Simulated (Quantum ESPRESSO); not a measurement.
KRb₂BiF₆ (Fm-3m) under strain

```
BiKRb2F6
1.0
    0.00000     4.81468     4.81468
    4.81468     0.00000     4.81468
    4.81468     4.81468     0.00000
K Rb Bi F
1 2 1 6
Direct
  0.50000   0.50000   0.50000
  0.75000   0.75000   0.75000
  0.25000   0.25000   0.25000
  0.00000   0.00000   0.00000
  0.23568   0.76432   0.76432
  0.76432   0.23568   0.23568
  0.76432   0.23568   0.76432
  0.23568   0.76432   0.23568
  0.76432   0.76432   0.23568
  0.23568   0.23568   0.76432
```
The cell comes from the Materials Project (a computed structure). It is KRb2BiF6 in Fm-3m; whether this form has been observed was not checked. Stability against distortions was not tested.

Isotropic strain: all lattice vectors are scaled together, so the volume changes by about three times as much; fractional positions kept.

Method: field gradients by the PAW reconstruction of the field gradient on a scalar-relativistic PBE ground state (a modified build of Quantum ESPRESSO, JTH datasets), 22.5 Ha, k-mesh 4×4×4 through Γ. Values are those of the named site's first atom. Cores are frozen. Against all-electron runs on small test molecules, this scheme's |Vzz| missed by +10 % on K, −6 to +4 % (−29 % in KF) on F. Rb, Bi had no test against all-electron runs. Spin–orbit coupling is left out, a limit on Bi. The structure is static (0 K, no zero-point motion).

Unchanged cell: Vzz F (a.u.) = 0.381.

Task: How do these values move along the path (lattice scale factor: 0.98, 1.02)?

Result: 
```
lattice scale factor  Vzz F (a.u.)
--------------------  ------------
0.98                         0.303
1                            0.381
1.02                         0.456
```
